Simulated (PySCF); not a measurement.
C2H7ClOSn, SMILES C(C)[O][SnH2][Cl].

Coordinates come from a B3LYP-D3(BJ)/def2-SVP optimisation. The def2 effective core potentials stand for the cores of Sn; spin–orbit coupling is left out. Other conformers were not sampled.

These are r2SCAN/def2-TZVP run with PySCF values and carry that method's errors.

Estimate the frontier levels, gap, dipole moment and polarisability. (An estimate is asked for; the answer gives what the named calculation found.)


| Item | Result |
|---|---|
| highest occupied level | -6.62 eV |
| lowest empty level | -1.75 eV |
| orbital gap | 4.87 eV |
| dipole moment | 0.423 e·Å |
| quadrupole, principal values (traceless, Buckingham form, about the centre of nuclear charge) | -8.25, 0.30, 7.95 D·Å |
| mean static polarisability | 81.0 bohr³ (12.00 Å³) |
| polarisability, principal values | 69.6, 80.2, 93.2 bohr³ |
